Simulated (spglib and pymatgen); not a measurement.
```
B4Rh5
1.0
    3.32321     0.00000     0.00000
   -1.66160     2.87798     0.00000
    0.00000     0.00000    20.29893
B Rh
8 10
Cartesian
  1.66160   0.95933   1.74469
  0.00000   1.91866  18.55424
  0.00000   1.91866  11.89416
  1.66160   0.95933   8.40477
  1.66160   0.95933   6.16397
  0.00000   1.91866  14.13496
  0.00000   1.91866  16.31344
  1.66160   0.95933   3.98549
  0.00000   0.00000  17.30342
  0.00000   0.00000   2.99551
  0.00000   0.00000   7.15395
  0.00000   0.00000  13.14498
  1.66160   0.95933  19.33696
  0.00000   1.91866   0.96197
  0.00000   1.91866   9.18750
  1.66160   0.95933  11.11143
  1.66160   0.95933  15.22420
  0.00000   1.91866   5.07473
```

Give the reciprocal lattice vectors (with 2π) and the volume of the Brillouin zone.

rows in 1/Å:
```
1.8907  1.0916  0.0000
0.0000  2.1832  0.0000
0.0000  0.0000  0.3095
```

Zone volume 1.278 Å⁻³.

How many irreducible k-points remain of a Γ-centred 11×11×2 mesh, with time reversal?

32 of 242.

Coordinates from mp-567926 of the Materials Project (computed, not measured). By spglib and pymatgen, symprec 0.01 Å.
